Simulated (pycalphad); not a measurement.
All values are pycalphad results on the COST 507 light-alloy database (1999) (1 atm), not direct measurements. These are 1990s assessments: newer ones move some temperatures and phases. Amounts are mole fractions of atoms.

Q: Give the equilibrium state of Mg-2.93Cu-3.58Zn (at.%) at 237 °C.

A: 
```
T = 510.00 K, P = 101325 Pa, N = 1 mol of atoms
G = -20154 J/mol, H = 3976 J/mol, S = 47.31 J/(mol K)  (SER reference)
chemical potentials (J/mol): Mg -18261, Cu -47162, Zn -47471
phase             fraction      x(Mg)      x(Cu)      x(Zn)
HCP_A3              0.9050     0.9980   7.11e-06     0.0020
LAVES_C15           0.0950     0.3339     0.3083     0.3578
```

Q: Give the equilibrium state of Mg-2.93Cu-3.58Zn (at.%) at 477 °C.

A: 
```
T = 750.00 K, P = 101325 Pa, N = 1 mol of atoms
G = -33011 J/mol, H = 13502 J/mol, S = 62.02 J/(mol K)  (SER reference)
chemical potentials (J/mol): Mg -30877, Cu -62859, Zn -64308
phase             fraction      x(Mg)      x(Cu)      x(Zn)
HCP_A3              0.6909     0.9925   0.000223     0.0073
LIQUID              0.3091     0.8061     0.0943     0.0996
```

Database names, with the compositions (at.%) that they take in these runs: LAVES_C15: Zn 34-37 Mg 33 Cu 30-33. HCP_A3 is hcp.
